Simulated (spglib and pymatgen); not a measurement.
An unreduced description of a crystal follows.

```yaml
crystal:
  lattice:
    - [9.53850, 0.00000, 0.00000]
    - [-4.76925, 4.76925, 4.76925]
    - [-4.76925, -4.76925, 4.76925]
  atoms:
    - { symbol: Cu, position: [0.96607, 0.55388, 0.85809] }
    - { symbol: Cu, position: [0.59107, 0.67888, 0.23309] }
    - { symbol: Cu, position: [0.09107, 0.42888, 0.48309] }
    - { symbol: Cu, position: [0.21607, 0.05388, 0.35809] }
    - { symbol: Cu, position: [0.46607, 0.17888, 0.98309] }
    - { symbol: Cu, position: [0.71607, 0.92888, 0.73309] }
    - { symbol: Dy, position: [0.59107, 0.17888, 0.73309] }
    - { symbol: Dy, position: [0.46607, 0.55388, 0.85809] }
    - { symbol: Dy, position: [0.21607, 0.42888, 0.23309] }
    - { symbol: Dy, position: [0.71607, 0.05388, 0.35809] }
    - { symbol: Dy, position: [0.09107, 0.92888, 0.98309] }
    - { symbol: Dy, position: [0.96607, 0.67888, 0.48309] }
    - { symbol: Sb, position: [0.18353, 0.14634, 0.60809] }
    - { symbol: Sb, position: [0.49861, 0.30388, 0.26563] }
    - { symbol: Sb, position: [0.84107, 0.46142, 0.10809] }
    - { symbol: Sb, position: [0.34107, 0.80388, 0.45055] }
    - { symbol: Sb, position: [0.34107, 0.80388, 0.95055] }
    - { symbol: Sb, position: [0.68353, 0.64634, 0.60809] }
    - { symbol: Sb, position: [0.84107, 0.96142, 0.10809] }
    - { symbol: Sb, position: [0.99861, 0.30388, 0.76563] }
```

Task: Determine the space group and list the independent atoms.

Result: Cubic, point group -43m, Pearson symbol cI40; the primitive cell holds 20 atoms. Sites, in one of the equivalent choices of origin:

Space group I-43d (No. 220); a = b = c = 9.5385 Å, α = β = γ = 90.00°

```
atom  site  symmetry       x       y       z
----  ----  --------  ------  ------  ------
Dy     12b      -4..  0.1250  0.5000  0.2500
Cu     12a      -4..  0.0000  0.2500  0.3750
Sb     16c       .3.  0.1712  0.1712  0.1712
```

Structure: Materials Project mp-1189135, relaxed with DFT. Analysis: spglib and pymatgen, 0.01 Å.
